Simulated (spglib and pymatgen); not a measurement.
This cell was written in a non-standard basis with a shifted origin.

```
CELL_PARAMETERS angstrom
     16.38943     1.84120    -8.84727
     26.23736     0.00000     8.84727
     28.41786     0.00000     0.00000
ATOMIC_POSITIONS crystal
  Ni 0.52758 0.66168 0.31534
  Ni 0.52758 0.66188 0.40654
  Ni 0.52758 0.20548 0.10114
  Ni 0.52758 0.64278 0.19334
  Ni 0.52758 0.02848 0.89604
  Ni 0.52758 0.91848 0.77474
  Ni 0.52758 0.24468 0.63124
  Ni 0.52758 0.05498 0.09854
  Ni 0.52758 0.24798 0.75144
  Ni 0.52758 0.30548 0.82654
  Ni 0.52758 0.26298 0.17624
  Ni 0.52758 0.26628 0.29644
  Ni 0.52758 0.75548 0.46384
  Ni 0.52758 0.45598 0.82914
  Ni 0.52758 0.59248 0.15294
  Ni 0.52758 0.84928 0.61234
  Ni 0.52758 0.48248 0.03164
  Ni 0.52758 0.84908 0.52114
  Ni 0.52758 0.86818 0.73434
  P  0.52758 0.80608 0.33794
  P  0.52758 0.41788 0.65114
  P  0.52758 0.41288 0.53924
  P  0.52758 0.73628 0.78924
  P  0.52758 0.70488 0.58974
  P  0.52758 0.48438 0.71994
  P  0.52758 0.09308 0.27654
  P  0.52758 0.02658 0.20774
  P  0.52758 0.13238 0.48594
  P  0.52758 0.37858 0.44174
  P  0.52758 0.77468 0.13844
  P  0.52758 0.09808 0.38844
  Yb 0.52758 0.25548 0.46384
  Yb 0.52758 0.98628 0.05774
  Yb 0.52758 0.57058 0.07014
  Yb 0.52758 0.52468 0.86994
  Yb 0.52758 0.94038 0.85754
```

Question: Find the space group, the conventional cell and the occupied Wyckoff positions.

Answer: Monoclinic, point group 2/m, Pearson symbol mS72; the primitive cell holds 36 atoms. Sites, in one of the equivalent choices of origin:

Space group C2/m (No. 12); a = 28.4179 Å, b = 3.6824 Å, c = 9.1120 Å, α = 90.00°, β = 103.85°, γ = 90.00°

```csv
atom,site,symmetry,x,y,z
Yb,2a,2/m,0.0000,0.0000,0.0000
Yb,4i,m,0.0786,0.0000,0.6849
Yb,4i,m,0.1753,0.5000,0.2692
Ni,2d,2/m,0.0000,0.5000,0.5000
Ni,4i,m,0.2199,0.5000,0.0075
Ni,4i,m,0.3491,0.0000,0.4064
Ni,4i,m,0.2577,0.0000,0.4062
Ni,4i,m,0.3434,0.5000,0.0108
Ni,4i,m,0.0261,0.0000,0.3370
Ni,4i,m,0.4127,0.0000,0.0500
Ni,4i,m,0.0658,0.5000,0.2005
Ni,4i,m,0.1168,0.0000,0.3873
Ni,4i,m,0.2052,0.0000,0.7730
P,4i,m,0.2328,0.0000,0.1574
P,4i,m,0.3497,0.0000,0.1624
P,4i,m,0.1010,0.0000,0.1231
P,4i,m,0.1938,0.0000,0.5192
P,4i,m,0.4850,0.0000,0.2289
P,4i,m,0.4247,0.0000,0.5506
```

The structure is the DFT-relaxed one (GGA, GGA+U or r2SCAN) of Materials Project entry mp-1201580. Worked out with spglib and pymatgen to 0.01 Å.
